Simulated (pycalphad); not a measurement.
CALPHAD calculation (pycalphad, COST 507 light-alloy database (1999)), 1 atm. No gas phase is included, though pure Al would boil below 2850 K. The database dates from 1999; later assessments differ in places, in temperatures and in the compounds included. Amounts are mole fractions of atoms.

Problem. Give the equilibrium state of W-4.109Al (wt.%) at 2850 K.

Solution. 
```
T = 2850.00 K, P = 101325 Pa, N = 1 mol of atoms
G = -203034 J/mol, H = 81036 J/mol, S = 99.67 J/(mol K)  (SER reference)
chemical potentials (J/mol): W -197874, Al -220707
phase             fraction       x(W)      x(Al)
BCC_A2              0.6874     0.9498     0.0502
LIQUID              0.3126     0.3875     0.6125
```

Problem. Give the equilibrium state of W-4.109Al (wt.%) at 1450 K.

Solution. bcc, fraction 0.867, with 2.3 Al wt.%; AL4W, fraction 0.133, with 37.0 Al wt.%.

Database names, with the compositions (at.%) that they take in these runs: AL4W: Al 80 W 20. BCC_A2 is bcc.
